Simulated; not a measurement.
This concerns the energy of one form of Al(HO)3 over another. The value is E(A) − E(B), in meV per atom.

A: Al(HO)3 (P2₁/c), 56 atoms in the cell; this is a cell whose start was taken from, or built on, an entry of a structure database, and that this text hasn't matched to a measured one, k-point mesh 7×4×4 on the run's own vectors.
```xyz
56
Lattice="5.0564 0.0000 0.0019 0.0000 8.6964 0.0000 -5.0101 0.0000 9.2952" Properties=species:S:1:pos:R:3 pbc="T T T"
Al     2.6790     7.2622     0.0342
Al    -0.1276     2.9140     4.6153
Al    -2.6327     1.4342     9.2629
Al     0.1739     5.7824     4.6818
Al     0.1877     5.8012     0.0322
Al     2.3637     1.4530     4.6173
Al    -0.1414     2.8952     9.2649
Al    -2.3174     7.2434     4.6798
O      0.6858     4.2554     5.7037
O     -3.1446     8.6036     8.2409
O     -0.6395     4.4409     3.5933
O      3.1909     0.0927     1.0562
O     -3.1961     5.8378     8.2811
O      0.7373     1.4896     5.6635
O      3.2424     2.8586     1.0160
O     -0.6910     7.2068     3.6335
O     -1.3631     6.0454     5.7445
O     -1.0956     1.6972     8.2002
O      1.4094     2.6510     3.5526
O      1.1419     6.9992     1.0969
O     -0.6030     4.4564     8.2500
O     -1.8557     0.1082     5.6947
O      0.6493     4.2400     1.0471
O      1.9020     8.5882     3.6024
O     -1.7612     2.8095     5.6258
O     -0.6976     7.1577     8.3189
O      1.8075     5.8868     3.6713
O      0.7439     1.5387     0.9782
O     -3.6311     2.6678     8.1893
O      1.1723     7.0160     5.7554
O      3.6774     6.0286     1.1078
O     -1.1260     1.6804     3.5417
H      0.2652     4.2999     6.5946
H     -2.7240     8.6480     7.3501
H     -0.2189     4.3965     2.7025
H      2.7703     0.0483     1.9470
H     -3.3723     6.1296     7.3543
H      0.9135     1.7815     6.5903
H      3.4186     2.5667     1.9427
H     -0.8672     6.9149     2.7068
H     -1.1501     6.3929     6.6402
H     -1.3087     2.0447     7.3045
H      1.1964     2.3035     2.6569
H      1.3549     6.6517     1.9926
H     -1.5364     4.7168     8.1059
H     -0.9224     0.3686     5.8388
H      1.5827     3.9796     1.1912
H      0.9686     8.3278     3.4583
H     -2.2770     3.6350     5.7168
H     -0.1818     7.9832     8.2278
H      2.3233     5.0614     3.5802
H      0.2281     0.7132     1.0693
H     -3.2223     3.4971     7.8966
H      0.7635     7.8453     6.0481
H      3.2686     5.1993     1.4005
H     -0.7172     0.8511     3.2490
```

B: Al(HO)3 (P2₁/c), 56 atoms in the cell; this is a cell whose start was taken from, or built on, an entry of a structure database, and that this text hasn't matched to a measured one, k-point mesh 5×7×4 on the run's own vectors.
```xyz
56
Lattice="8.6682 0.0000 -0.1631 0.0000 5.0584 0.0000 -8.0812 0.0000 9.7233" Properties=species:S:1:pos:R:3 pbc="T T T"
Al    -0.8648     2.3465     9.5714
Al    -2.5889     4.8757     4.8505
Al     1.4518     2.7119    -0.0112
Al     3.1758     0.1827     4.7097
Al    -2.3211     4.9175     9.5958
Al    -1.1326     2.3883     4.8261
Al     2.9080     0.1410    -0.0356
Al     1.7196     2.6702     4.7341
O     -1.0476     3.9378     8.5026
O     -2.4060     1.4086     5.9192
O      1.6346     1.1206     1.0576
O      2.9930     3.6498     3.6410
O     -5.2947     1.7787     8.6552
O      1.8410     4.3079     5.7667
O      5.8817     3.2797     0.9050
O     -1.2541     0.7505     3.7935
O     -3.8430     4.3603     8.6267
O      0.3893     1.8310     5.7952
O      4.4299     0.6982     0.9335
O      0.1976     3.2274     3.7650
O      0.6771     1.8485     8.5127
O     -4.1307     4.3777     5.9092
O     -0.0901     3.2100     1.0475
O      4.7177     0.6808     3.6510
O     -2.0969     1.4141     8.5864
O     -1.3568     3.9433     5.8354
O      2.6838     3.6443     0.9738
O      1.9437     1.1151     3.7248
O     -6.6569     4.3539     8.6909
O      3.2032     1.8247     5.7310
O      7.2438     0.7046     0.8693
O     -2.6163     3.2338     3.8292
H     -0.1704     4.3473     8.3966
H     -3.2833     1.8181     6.0253
H      0.7573     0.7111     1.1636
H      3.8702     3.2403     3.5350
H     -4.4634     2.2987     8.6699
H      1.0097     4.8280     5.7520
H      5.0503     2.7597     0.8903
H     -0.4228     0.2305     3.8082
H     -3.8792     4.4808     7.6475
H      0.4255     1.9516     6.7744
H      4.4661     0.5776     1.9127
H      0.1614     3.1068     2.7858
H      0.9575     0.9073     8.4731
H     -4.4111     3.4365     5.9488
H     -0.3705     4.1512     1.0871
H      4.9981     1.6219     3.6114
H     -2.1006     1.3897     7.5978
H     -1.3530     3.9189     6.8241
H      2.6876     3.6687     1.9624
H      1.9400     1.1395     2.7362
H      2.0776     4.2730     7.5397
H     -5.5313     1.7438     6.8822
H     -1.4907     0.7855     2.0205
H      6.1182     3.3147     2.6780
```

Computed with an electronic-structure code (plane waves, PAW), the program's default PAW set, cutoff 420 eV. The structures are at rest with PBE+D3(BJ); other levels are single points on them. HSE06 runs on coarser k-point meshes, mended by the PBE difference between the two meshes. Neutral cells; Fermi-Dirac smearing of at most 0.05 eV in the solids, energies taken to zero width. The lattices are those relaxed with PBE+D3(BJ), so at other levels the solids can be strained, which adds to the spread. Larger cells are relaxed from a start prepared with the learned potential CHGNet, on a coarser mesh till forces fall under 0.03 eV/Å, which some starts already meet. A dispersion term (D3(BJ), or D4 for r2SCAN) was computed beside these levels and is taken off wherever the name lacks it. The PAW files were made for PBE and serve at the other functionals too. Space groups of crystals are read within 0.01 Å. Nuclei at rest; no vibrational terms. The structures are the rest points that the relaxations reached, not proven lowest.

**Question.** Give the value at the level PBE.

**Answer.** 9 meV/atom for A less B, so Al(HO)3 (P2₁/c) (B) lies lower.

**Question.** How does the value move with the functional?

**Answer.** 
```json
[
 {"Level": "PBE+D3(BJ)", "value (meV/atom)": "6", "less PBE": "-3"},
 {"Level": "HSE06", "value (meV/atom)": "7", "less PBE": "-2"}
]
```

The levels shown span only 3 meV/atom, too little to tell them apart.

The program is a quantum-chemistry and plane-wave code.
